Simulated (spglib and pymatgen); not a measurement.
Space group I4/mmm (No. 139); a = 5.909 Å, b = 5.909 Å, c = 5.462 Å, α = 90.00°, β = 90.00°, γ = 90.00°

| atom | site | symmetry | x | y | z |
|---|---|---|---|---|---|
| Rb | 2a | 4/mmm | 0.0000 | 0.0000 | 0.0000 |

Question: Describe the stacking of atomic layers parallel to (100) and the surface mesh of an ideal cut.

Answer: Surface mesh 5.462 Å × 5.909 Å, angle 90.0°, area 32.27 Å². The stacking repeats (up to a lateral shift) every 2.955 Å. Layers (atoms within 0.1 Å grouped), per mesh:

| layer | height (Å) | atoms | gap to next (Å) |
|---|---|---|---|
| 1 | 0.00 | Rb | 2.95 |

Coordinates from mp-639755 of the Materials Project (computed, not measured). Worked out with spglib and pymatgen to 0.01 Å.
